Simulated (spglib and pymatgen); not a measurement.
```yaml
crystal:
  lattice:
    - [1.64702, 0.95090, 5.45060]
    - [-1.64702, 0.95090, 5.45060]
    - [0.00000, -1.90181, 5.45060]
  atoms:
    - { symbol: Na, position: [0.00000, 0.00000, 0.00000] }
    - { symbol: Lu, position: [0.50000, 0.50000, 0.50000] }
    - { symbol: O, position: [0.23628, 0.23628, 0.23628] }
    - { symbol: O, position: [0.76372, 0.76372, 0.76372] }
```

Problem. Compute the reciprocal basis b1, b2, b3 (a_i·b_j = 2π δ_ij).

Solution. rows in 1/Å:
```
 1.9074   1.1013   0.3843
-1.9074   1.1013   0.3843
 0.0000  -2.2025   0.3843
```

Zone volume 4.843 Å⁻³.

Problem. How many irreducible k-points remain of a Γ-centred 12×12×12 mesh, with time reversal?

Solution. 189 of 1728.

Structure: Materials Project mp-755311, relaxed with DFT. Analysis: spglib and pymatgen, 0.01 Å.
